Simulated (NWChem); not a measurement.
Species: C3H6Si; SMILES C([SiH3])C#C

Computed with NWChem. Pople sets run with spherical d functions. STO-3G and 3-21G are far too small for this property and stand as cheap habits. All runs use the structure optimised with PBE0/def2-SVP. Field at 589 nm.

### Question
Order these runs by computing time, cheapest first, and give rough ratios: B3LYP/STO-3G; B3LYP/6-31G*; B3LYP/aug-cc-pVDZ.

### Answer
B3LYP/STO-3G (1), B3LYP/6-31G* (4), B3LYP/aug-cc-pVDZ (30). Ratios are rough, from one shared machine; the cheapest took around 15 core-seconds (rough). What differs between the cheapest and the dearest: isotropic polarisability (bohr³) 26.9 → 68.4; anisotropy (bohr³) 24.2 → 33.6.
